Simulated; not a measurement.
Some atoms of an NVE trajectory of SiC (zinc blende; 3C polytype), cell Si32C32, begun in the crystal structure [in the run: it stayed crystalline; mean temperature 1500 K (target 1500 K); density 3.08 g/cm³, volume +4 % from the start crystal's]; time step 1.0 fs, velocity Verlet. Computed with PBE (plane waves, PAW). On the run's last frame a denser k-mesh moved the forces by 0.054 eV/Å rms, the static pressure by -0.14 GPa and the free energy by -63 meV/atom, which is about how far such values are converged.

| atom | mass (u) | x y z (Å) | v (Å/fs) | F (eV/Å) |
|---|---|---|---|---|
| C1 | 12.011 | 1.15920 1.24883 3.18702 | -0.018843 -0.003191 0.000011 | -2.8937 -2.0594 -2.0849 |
| Si6 | 28.085 | -0.10597 2.39061 2.14544 | -0.003243 0.011243 -0.003410 | 2.0236 0.2115 -1.8093 |
| C18 | 12.011 | 1.15316 7.79974 0.93945 | 0.002802 -0.000054 -0.006637 | -0.5003 2.0059 -0.2142 |
| C19 | 12.011 | 3.37975 5.89524 1.13980 | 0.004715 0.009608 0.033771 | 1.5165 -1.6936 -2.0287 |
| Si23 | 28.085 | 2.26517 4.70139 1.94756 | 0.003257 -0.000718 -0.006920 | -2.1723 -0.5979 0.6885 |
| Si56 | 28.085 | 6.63669 6.94168 -0.18284 | 0.002602 -0.002226 0.002559 | -0.8070 0.2988 0.5511 |

Q: Give their positions one step later.

A: x' = x + vΔt + FΔt²/(2m), with 1 eV/(Å·u) = 0.0096485 Å/fs².
```json
[
 {"atom": "C1", "x' y' z' (Å)": "1.13919 1.24481 3.18619"},
 {"atom": "Si6", "x' y' z' (Å)": "-0.10886 2.40189 2.14172"},
 {"atom": "C18", "x' y' z' (Å)": "1.15576 7.80049 0.93272"},
 {"atom": "C19", "x' y' z' (Å)": "3.38507 5.90416 1.17276"},
 {"atom": "Si23", "x' y' z' (Å)": "2.26805 4.70057 1.94076"},
 {"atom": "Si56", "x' y' z' (Å)": "6.63915 6.93950 -0.18019"}
]
```
